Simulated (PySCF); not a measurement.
Gas-phase reaction: 2 CH₃SH + SO + HCOOH → 5 H₂ + 3 COS

Computed with PySCF and rigid-rotor harmonic-oscillator thermochemistry at 1 bar. † marks an energy on the PBE0/def2-TZVP geometry and frequencies; other levels use their own. CCSD(T) freezes the core. 6-31G* has spherical d functions here. Open shells (unrestricted): SO (multiplicity 3); the rest are closed-shell singlets. B3LYP is the form with VWN-RPA correlation. CCSD(T) isn't extrapolated to the basis-set limit. Warning, large T1 diagnostic: COS (CCSD(T)/def2-SVP†).

| level | ΔH°(298 K), kJ |
|---|---|
| B3LYP/6-31G* | -50 |
| BLYP/def2-TZVP† | -125 |
| CCSD(T)/def2-SVP† | [?] |
| HF/def2-TZVP† | [?] |
| M06-2X/def2-TZVP† | -16 |
| PBE/def2-SVP | -50 |
| PBE/def2-TZVP† | -46 |
| PBE0/def2-QZVP† | [?] |
| PBE0/def2-SVP† | [?] |
| LDA/def2-TZVP† | 67 |
| ωB97X-V/def2-TZVP† | 37 |

Question: Fill in the missing entries.

Answer: 
- CCSD(T)/def2-SVP†, ΔH°(298 K), kJ: -58
- HF/def2-TZVP†, ΔH°(298 K), kJ: 87
- PBE0/def2-QZVP†, ΔH°(298 K), kJ: 49
- PBE0/def2-SVP†, ΔH°(298 K), kJ: 30
